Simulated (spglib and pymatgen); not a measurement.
# Rb$_{2}$EuCl$_{5}$: a form to analyse

An unreduced description of a crystal follows.

```yaml
crystal:
  lattice:
    - [14.58468, -3.09458, 5.58509]
    - [15.82847, 4.86483, 6.74723]
    - [8.45330, 5.27474, 11.83315]
  atoms:
    - { symbol: Cl, position: [0.64258, 0.70308, 0.15130] }
    - { symbol: Cl, position: [0.37359, 0.68391, 0.16518] }
    - { symbol: Cl, position: [0.20515, 0.92867, 0.24046] }
    - { symbol: Cl, position: [0.52519, 0.60863, 0.74046] }
    - { symbol: Cl, position: [0.68512, 0.66054, 0.94224] }
    - { symbol: Cl, position: [0.24562, 0.60004, 0.75434] }
    - { symbol: Cl, position: [0.52519, 0.03231, 0.31678] }
    - { symbol: Cl, position: [0.58711, 0.25855, 0.62964] }
    - { symbol: Cl, position: [0.34527, 0.50039, 0.12964] }
    - { symbol: Cl, position: [0.93616, 0.90950, 0.25434] }
    - { symbol: Cl, position: [0.23347, 0.11219, 0.27600] }
    - { symbol: Cl, position: [0.20515, 0.35235, 0.81678] }
    - { symbol: Cl, position: [0.37359, 0.26023, 0.58886] }
    - { symbol: Cl, position: [0.05355, 0.58027, 0.08886] }
    - { symbol: Cl, position: [0.87246, 0.47320, 0.44224] }
    - { symbol: Cl, position: [0.70628, 0.13938, 0.96340] }
    - { symbol: Cl, position: [0.05355, 0.00395, 0.66518] }
    - { symbol: Cl, position: [0.99163, 0.35403, 0.77600] }
    - { symbol: Cl, position: [0.89362, 0.95204, 0.46340] }
    - { symbol: Cl, position: [0.33312, 0.01254, 0.65130] }
    - { symbol: Eu, position: [0.35262, 0.49304, 0.95509] }
    - { symbol: Eu, position: [0.22612, 0.11954, 0.45055] }
    - { symbol: Eu, position: [0.23066, 0.61500, 0.45509] }
    - { symbol: Eu, position: [0.34808, 0.99758, 0.95055] }
    - { symbol: Rb, position: [0.67476, 0.42564, 0.02817] }
    - { symbol: Rb, position: [0.01458, 0.07634, 0.87747] }
    - { symbol: Rb, position: [0.67476, 0.91616, 0.53765] }
    - { symbol: Rb, position: [0.01458, 0.58582, 0.36799] }
    - { symbol: Rb, position: [0.56416, 0.53624, 0.52817] }
    - { symbol: Rb, position: [0.90398, 0.69642, 0.86799] }
    - { symbol: Rb, position: [0.56416, 0.02676, 0.03765] }
    - { symbol: Rb, position: [0.90398, 0.18694, 0.37747] }
```

**Question.** What is the symmetry of this crystal? Give space group, standard cell and sites.

**Answer.** Orthorhombic, point group mmm, Pearson symbol oP32; the primitive cell holds 32 atoms. Sites, in one of the equivalent choices of origin:

Space group Pnma (No. 62); a = 13.1550 Å, b = 8.9682 Å, c = 8.1394 Å, α = β = γ = 90.00°

```json
[
 {"atom": "Rb", "site": "8d", "symmetry": "1", "x": "0.1699", "y": "0.5047", "z": "0.0553"},
 {"atom": "Eu", "site": "4c", "symmetry": ".m.", "x": "0.4977", "y": "0.2500", "z": "0.0610"},
 {"atom": "Cl", "site": "4c", "symmetry": ".m.", "x": "0.1768", "y": "0.7500", "z": "0.3791"},
 {"atom": "Cl", "site": "8d", "symmetry": "1", "x": "0.0758", "y": "0.0382", "z": "0.6600"},
 {"atom": "Cl", "site": "4c", "symmetry": ".m.", "x": "0.4894", "y": "0.2500", "z": "0.4063"},
 {"atom": "Cl", "site": "4c", "symmetry": ".m.", "x": "0.1985", "y": "0.2500", "z": "0.3453"}
]
```

Structure: Materials Project mp-1209650, relaxed with DFT. By spglib and pymatgen, symprec 0.01 Å.
